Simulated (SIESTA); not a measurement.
Band structure of ScAu₂ (P1, 3 atoms in the cell).

```xyz
3
Lattice="-1.7721 1.7721 4.3885 1.7721 -1.7721 4.3885 1.7721 1.7721 -4.3885" Properties=species:S:1:pos:R:3 pbc="T T T"
Sc     0.0124     0.0071     0.0073
Au     0.0048    -0.0080     5.7915
Au    -0.0173     0.0010     2.9782
```

Computed with LDA PW92, numerical atomic orbitals DZP, PseudoDojo LDA standard norm-conserving potentials (rewritten from UPF to PSML) in SIESTA.

Settings: XC.functional = LDA; XC.authors = PW92; potentials = PseudoDojo LDA standard; PAO.BasisSize = DZP; PAO.EnergyShift = 0.01 Ry; MeshCutoff = 400 Ry; kgrid.MonkhorstPack = 6 6 7; OccupationFunction = FD; ElectronicTemperature = 1160.45 K; MaxSCFIterations = 150; SCF.Mixer.Method = Pulay; SCF.Mixer.Weight = 0.25; SCF.Mixer.History = 6; SCF.DM.Tolerance = 1.0E-05.

The starting cell comes from a database of computed structures (which also holds hypothetical and non-ambient phases and stackings), without a prior relaxation at this level. Its atoms were displaced at random from the sites of space group no. 139. Spin-orbit coupling is off. Values carry the incompleteness of an atom-centred basis.

Levels in eV from the Fermi level, bands 22 to 27:
| point | 22 | 23 | 24 | 25 | 26 | 27 |
|---|---|---|---|---|---|---|
| Γ | -4.44 | -3.38 | -0.91 | 1.08 | 1.23 | 1.24 |
| X | -3.42 | -2.61 | -1.08 | -0.86 | 1.49 | 1.58 |
| Y | -3.46 | -2.67 | -1.69 | -0.52 | 1.51 | 1.65 |
| S | -3.15 | -2.75 | -2.48 | -1.71 | 1.40 | 1.74 |
| Z | -3.63 | -3.61 | -2.76 | 1.00 | 2.23 | 2.23 |
| S1 | -3.15 | -2.75 | -2.48 | -1.71 | 1.40 | 1.74 |
| N | -3.15 | -3.03 | -2.46 | 0.34 | 0.72 | 1.78 |
| P | -3.49 | -2.55 | -1.05 | -1.05 | 0.72 | 2.69 |
| Y1 | -3.46 | -2.67 | -1.69 | -0.52 | 1.51 | 1.65 |

Bands cross the Fermi level along this path, so the cell is metallic at this level.

Higher empty bands are left out: an atom-centred basis made for the valence describes them poorly.
